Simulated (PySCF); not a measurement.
Cl₂H₂NTi, SMILES [NH2][Ti]([Cl])[Cl] (connectivity only; charge and spin as stated), neutral, multiplicity 2.

The structure is a stationary point at r2SCAN-D4/def2-SVP. The multiplicity is an assumed one; no other spin state was optimised. The isomer is the one that the SMILES or the coordinates give; other isomers of the formula were not compared. The values are those of a single conformer.

Level of theory: r2SCAN-D4/def2-SVP (PySCF).

Frequencies are harmonic and unscaled.

Computed vibrational spectrum:
```csv
mode,ν (cm⁻¹),IR (km/mol),moving atoms (share of kinetic energy)
1,88,3.0,"Ti 60 %, Cl 18 %, N 13 %, H 9 %"
2,96,4.1,"Cl 67 %, Ti 23 %, N 8 %"
3,132,2.3,"N 43 %, H 26 %, Cl 25 %"
4,284,0.0,H 99 %
5,380,20.0,"Cl 80 %, Ti 13 %"
6,403,1.3,"H 62 %, Cl 16 %, N 15 %"
7,503,191.7,"H 77 %, N 22 %"
8,528,163.0,"Ti 50 %, Cl 29 %, H 15 %"
9,738,123.5,"N 59 %, Ti 29 %, H 12 %"
10,1472,38.1,"H 88 %, N 12 %"
11,3517,101.3,H 96 %
12,3621,38.4,"H 92 %, N 8 %"
```
